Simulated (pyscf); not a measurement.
Single points on ωB97X-D3(BJ)/def2-SVP structures (PySCF, gas phase).

Q: `[SiH3][O][SiH3]` + `[FH]` + `[FH]` -> `[F][SiH3]` + `[OH][SiH3]` + `[FH]`
Surface: singlet. Broken: O–Si, F–H, F–H. Formed: F–Si, H–O, F–H. Give ΔE‡ and ΔE from ωB97X-D3(BJ)/def2-TZVP, relative to the separated reactants.

A: ΔE‡ = -1.1 kcal/mol, ΔE = -5.0 kcal/mol. ωB97M-D3(BJ)/def2-TZVP gives -1.0 kcal/mol and -6.5 kcal/mol. Zero-point energy shifts the barrier by +2.9 kcal/mol. It is a multi-bond step, with an imaginary mode of 680i cm⁻¹. On the reactant side the descent ends in a bound adduct, 15.5 kcal/mol under the separated species and 14.4 kcal/mol under the saddle at ωB97X-D3(BJ)/def2-TZVP. On the product side the descent ends in an adduct with a O–Si contact, 0.3 kcal/mol under the separated species and 4.2 kcal/mol under the saddle at ωB97X-D3(BJ)/def2-TZVP. At ωB97X-D3(BJ) the saddle lies under the separated reactants, which points to a path from their complex (located at ωB97X-D3(BJ) alone). What is counted as broken (O–Si) persists as a longer contact in the product adduct; parting that adduct is a step of its own. One saddle was located; it need not be the lowest between these sides.
